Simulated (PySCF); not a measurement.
Gas-phase reaction: AlClF2 + 4 H + 3 AlCl3 → 4 AlHCl2 + 2 ClF

Computed with PySCF and rigid-rotor harmonic-oscillator thermochemistry at 1 bar. † marks an energy on the PBE0/def2-TZVP geometry and frequencies. MP2 and CCSD(T) freeze the core. Open shells (unrestricted): H (multiplicity 2); the rest are closed-shell singlets. AlHCl2: computed as isolated molecules; such fragments, hydroxides, amides, oligomers or adducts are transient or little studied in the gas. MP2 isn't extrapolated to the basis-set limit. CCSD(T) isn't extrapolated to the basis-set limit.

ωB97M-V/def2-TZVP† gives ΔH°(298 K) = 327 kJ.

Question: What do CCSD(T)/def2-TZVPP†, MP2/def2-TZVPP†, M06-2X/def2-TZVP† give?

Answer: CCSD(T)/def2-TZVPP†: 350 kJ; MP2/def2-TZVPP†: 452 kJ; M06-2X/def2-TZVP†: 366 kJ. For scale, ΔH°(298 K) is 327 kJ at this level, 326 kJ at ωB97X-V/def2-TZVP†, and runs from -149 to 568 kJ over the 20 levels computed.
